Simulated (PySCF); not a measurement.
Gas-phase reaction: 2 CH3SiH2 = Si2H6 + C2H4

Computed with PySCF and rigid-rotor harmonic-oscillator thermochemistry at 1 bar. † marks an energy on the PBE0/def2-TZVP geometry and frequencies; other levels use their own. CCSD(T) freezes the core. Open shells (unrestricted): CH3SiH2 (multiplicity 2); the rest are closed-shell singlets. CH3SiH2: computed as isolated molecules; such fragments, hydroxides, amides, oligomers or adducts are transient or little studied in the gas. CCSD(T) isn't extrapolated to the basis-set limit.

BLYP/def2-TZVP† gives ΔH°(298 K) = -157 kJ.

Question: What do CCSD(T)/def2-SVP†, M06-2X/def2-TZVP†, PBE/def2-SVP give?

Answer: CCSD(T)/def2-SVP†: -154 kJ; M06-2X/def2-TZVP†: -134 kJ; PBE/def2-SVP: -139 kJ. For scale, ΔH°(298 K) is -157 kJ at this level, -158 kJ at ωB97M-V/def2-TZVP†, and runs from -158 to -94 kJ over the 19 levels computed.
